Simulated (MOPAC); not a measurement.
Job for MOPAC: PM6 on NaH-, 2S+1 = 2, a spin state set in the input, which need not be the lowest, a point of a bond scan (R = 2.222 Å). Charge -1.

```
PM6 1SCF PRECISE CHARGE=-1 UHF MS=0.5 THREADS=1
HNa

H      0.00000000 1     0.00000000 1     0.00000000 1
Na     0.00000000 1     0.00000000 1     2.22217000 1
```

The log:

```
*******************************************************************************
 **                                                                           **
 **                              MOPAC v23.2.5                                **
 **                                                                           **
 *******************************************************************************
 ** MOPAC's Digital Object Identifier: https://doi.org/10.5281/zenodo.6511958 **
 **                                                                           **
 ** Please cite the open-source release paper for use of this MOPAC version:  **
 ** J. E. Moussa and J. J. P. Stewart (2026)                                  **
 ** MOPAC: An open-source semiempirical molecular orbital program             **
 ** J. Open Source Softw., 11(119), 8025, https://doi.org/10.21105/joss.08025 **
 *******************************************************************************

                              PM6 CALCULATION RESULTS

 *******************************************************************************
 *  PM6        - The PM6 Hamiltonian to be used
 *  UHF        - UNRESTRICTED HARTREE-FOCK CALCULATION
 *
 *
 *
 *                 CHARGE ON SYSTEM = -1
 *
 *
 *
 *  MS=        - IN MECI, MAGNETIC COMPONENT OF SPIN =  0.5
 *  PRECISE    - TIGHTER CRITERIA TO BE USED
 *  1SCF       - DO 1 SCF AND THEN STOP
 *  THREADS=1  - MULTI-THREADING NOT USED
 *  T=         - A TIME OF 172800.0 SECONDS REQUESTED
 *  DUMP=N     - RESTART FILE WRITTEN EVERY 7200.0 SECONDS REQUESTED
 *******************************************************************************
PM6 1SCF PRECISE CHARGE=-1 UHF MS=0.5 THREADS=1
 HNa

   ATOM   CHEMICAL          X               Y               Z
  NUMBER   SYMBOL      (ANGSTROMS)     (ANGSTROMS)     (ANGSTROMS)

     1       H          0.00000000  *   0.00000000  *   0.00000000  *
     2      Na          0.00000000  *   0.00000000  *   2.22217000  *



          CARTESIAN COORDINATES

    NO.       ATOM           X           Y           Z

     1         H          0.0000      0.0000      0.0000
     2        Na          0.0000      0.0000      2.2222

 General Reference for PM6:
 "Optimization of Parameters for Semiempirical Methods V: Modification of NDDO Approximations
 and Application to 70 Elements", J. J. P. Stewart, J. Mol. Mod., 13, 1173-1213 (2007)
 URL: https://link.springer.com/article/10.1007/s00894-007-0233-4

           Empirical Formula: H Na  =     2 atoms



      MOLECULAR POINT GROUP   :   C*v


          UHF CALCULATION, NO. OF ALPHA ELECTRONS =    2
                           NO. OF BETA  ELECTRONS =    1

 -------------------------------------------------------------------------------
 PM6 1SCF PRECISE CHARGE=-1 UHF MS=0.5 THREADS=1
 HNa



     1SCF WAS SPECIFIED, SO BFGS WAS NOT USED
     SCF FIELD WAS ACHIEVED


                              PM6 CALCULATION
                                                       MOPAC v23.2.5 Linux




          FINAL HEAT OF FORMATION =         66.17911 KCAL/MOL =     276.89339 KJ/MOL


          COSMO AREA              =         91.79 SQUARE ANGSTROMS
          COSMO VOLUME            =         81.95 CUBIC ANGSTROMS

          IONIZATION POTENTIAL    =          0.126057 EV
          ALPHA SOMO LUMO (EV)    =         -0.126 11.080
          BETA  SOMO LUMO (EV)    =         -0.802  7.040
          NO. OF ALPHA ELECTRONS  =          2
          NO. OF BETA  ELECTRONS  =          1
          MOLECULAR WEIGHT        =         23.9977         POINT GROUP:  C*v

          MOLECULAR DIMENSIONS (Angstroms)

            Atom       Atom       Distance
           Na     2    H     1     2.22217
           Na     2    H     1     0.00000
            H     1   Na     2     0.00000


          SCF CALCULATIONS        =          1





   ATOM   CHEMICAL          X               Y               Z
  NUMBER   SYMBOL      (ANGSTROMS)     (ANGSTROMS)     (ANGSTROMS)

     1       H          0.00000000  *   0.00000000  *   0.00000000  *
     2      Na          0.00000000  *   0.00000000  *   2.22217000  *

                             CARTESIAN COORDINATES

   1    H        0.000000000     0.000000000     0.000000000
   2   Na        0.000000000     0.000000000     2.222170000


           Empirical Formula: H Na  =     2 atoms



      MOLECULAR POINT GROUP   :   C*v


          ALPHA EIGENVALUES
  -6.00301  -0.12606  11.08046  11.32585  11.32585


           BETA EIGENVALUES
  -0.80157   7.04016  11.34615  11.34615  11.94259


              NET ATOMIC CHARGES AND DIPOLE CONTRIBUTIONS

  ATOM NO.   TYPE          CHARGE      No. of ELECS.   s-Pop       p-Pop
    1          H          -0.092023        1.0920     1.09202
    2         Na          -0.907977        1.9080     1.86482     0.04315
 DIPOLE           X         Y         Z       TOTAL
 POINT-CHG.     0.000     0.000     0.534     0.534
 HYBRID         0.000     0.000     0.251     0.251
 SUM            0.000     0.000     0.785     0.785


          ATOMIC ORBITAL ELECTRON POPULATIONS

     Atom    s        px        py        pz
    1  H   1.09202
    2 Na   1.86482   0.00000   0.00000   0.04315


                    (SZ)    =    0.500000
                    (S**2)  =    0.774366


          ATOMIC ORBITAL SPIN POPULATIONS

    Atom   Total    s     px     py     pz
         Atomic
    1  H  0.8673  0.867
    2 Na  0.1327  0.118 -0.000  0.000  0.014

 **********************
 *                    *
 * JOB ENDED NORMALLY *
 *                    *
 **********************




 == MOPAC DONE ==
```

The run finished.

Cost: about 0.03 core-seconds (a rough figure).
